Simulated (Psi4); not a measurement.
C$_{2}$H$_{3}$O$_{2}$, charge +1, singlet, geometry from GFN2-xTB, with bond 4-1 at 1.3 times its length; Psi4 1.11 with B3LYP/cc-pVDZ.

Input for Psi4:
```
memory 2 GB

molecule {
1 1
C    -0.04396386    0.69544035    0.00935354
C    -0.06464198   -0.82995851   -0.02787455
O     0.95492356    1.40616129    0.09362745
H    -1.31479354    1.35666003   -0.05984048
O    -1.09460501   -1.41727701   -0.09392788
H     0.92972043   -1.30803517    0.01232143
H     1.86089146    0.99999905    0.14508080
}

set {
  basis cc-pvdz
  guess modhuckel
}

energy('b3lyp')
print_variables()
```

Q: Predict the main parts of the log of this Psi4 run.

A: 
```
   => Loading Basis Set <=

    Name: CC-PVDZ
    Role: ORBITAL
    Keyword: BASIS

         ---------------------------------------------------------
                                   SCF
               by Justin Turney, Rob Parrish, Andy Simmonett
                          and Daniel G. A. Smith
                              RKS Reference
         ---------------------------------------------------------

  ==> Geometry <==

    Molecular point group: c1
    Full point group: C1

    Geometry (in Angstrom), charge = 1, multiplicity = 1:

       Center              X                  Y                   Z               Mass
    ------------   -----------------  -----------------  -----------------  -----------------
         C           -0.009224299258     0.707898277830     0.011534951460    12.000000000000
         C           -0.029902419258    -0.817500582170    -0.025693138540    12.000000000000
         O            0.989663120742     1.418619217830     0.095808861460    15.994914619570
         H           -1.280053979258     1.369117957830    -0.057659068540     1.007825032230
         O           -1.059865449258    -1.404819082170    -0.091746468540    15.994914619570
         H            0.964459990742    -1.295577242170     0.014502841460     1.007825032230
         H            1.895631020742     1.012456977830     0.147262211460     1.007825032230

  Running in c1 symmetry.

  Rotational constants: A =      1.53053  B =      0.15111  C =      0.13753 [cm^-1]
  Rotational constants: A =  45884.20969  B =   4530.03954  C =   4123.08525 [MHz]
  Nuclear repulsion =  108.845815761298326

  Charge       = 1
  Multiplicity = 1
  Electrons    = 30
  Nalpha       = 15
  Nbeta        = 15

  ==> Algorithm <==

  SCF Algorithm Type is DF.
  DIIS enabled.
  MOM disabled.
  Fractional occupation disabled.
  Guess Type is MODHUCKEL.
  Energy threshold   = 1.00e-06
  Density threshold  = 1.00e-06
  Integral threshold = 1.00e-12

  ==> Primary Basis <==

  Basis Set: CC-PVDZ
    Blend: CC-PVDZ
    Number of shells: 33
    Number of basis functions: 71
    Number of Cartesian functions: 75
    Spherical Harmonics?: true
    Max angular momentum: 2

  ==> DFT Potential <==

   => LibXC <=

    Version 7.1.2
    S. Lehtola, C. Steigemann, M. J. T. Oliveira, and M. A. L. Marques,  SoftwareX 7, 1–5 (2018) (10.1016/j.softx.2017.11.002)

   => Composite Functional: B3LYP <=

    B3LYP Hyb-GGA Exchange-Correlation Functional

[...]
   @DF-RKS iter   6:  -228.06863269799641   -4.46201e-02   9.22275e-04 DIIS/ADIIS
   @DF-RKS iter   7:  -228.07013764750263   -1.50495e-03   3.05991e-04 DIIS/ADIIS
   @DF-RKS iter   8:  -228.07031848060120   -1.80833e-04   6.88908e-05 DIIS
   @DF-RKS iter   9:  -228.07033169760265   -1.32170e-05   1.29634e-05 DIIS
   @DF-RKS iter  10:  -228.07033215246619   -4.54864e-07   2.06638e-06 DIIS
   @DF-RKS iter  11:  -228.07033216293513   -1.04689e-08   3.82465e-07 DIIS
  Energy and wave function converged.

  ==> Post-Iterations <==

   Electrons on quadrature grid:
      Ntotal   =   30.0000103893 ; deviation = 1.039e-05

    Orbital Energies [Eh]
    ---------------------

    Doubly Occupied:

[...]
    Virtual:

[...]
    Final Occupation by Irrep:
              A
    DOCC [    15 ]
    NA   [    15 ]
    NB   [    15 ]

  @DF-RKS Final Energy:  -228.07033216293513

   => Energetics <=

    Nuclear Repulsion Energy =            108.8458157612983257
    One-Electron Energy =                -517.9251761135434435
    Two-Electron Energy =                 204.2147774584756235
    DFT Exchange-Correlation Energy =     -23.2057492691656506
    Empirical Dispersion Energy =           0.0000000000000000
    VV10 Nonlocal Energy =                  0.0000000000000000
    Total Energy =                       -228.0703321629351308

Computation Completed

Properties will be evaluated at   0.000000,   0.000000,   0.000000 [a0]

Properties computed using the SCF density matrix

 Multipole Moments:

 ------------------------------------------------------------------------------------
     Multipole            Electronic (a.u.)      Nuclear  (a.u.)        Total (a.u.)
 ------------------------------------------------------------------------------------

 L = 1.  Multiply by 2.5417464519 to convert [e a0] to [Debye]
 Dipole X            :         -0.1557234            1.4808992            1.3251757
 Dipole Y            :          0.0619268            1.0181560            1.0800828
 Dipole Z            :          0.0003357            0.0976157            0.0979514
 Magnitude           :                                                    1.7123855

 ------------------------------------------------------------------------------------

  Variable Map:
  ----------------------------------------------------------------------------
[...]
  Array Variable Map:
  ----------------------------------------------------------------------------
[...]
[...]
```
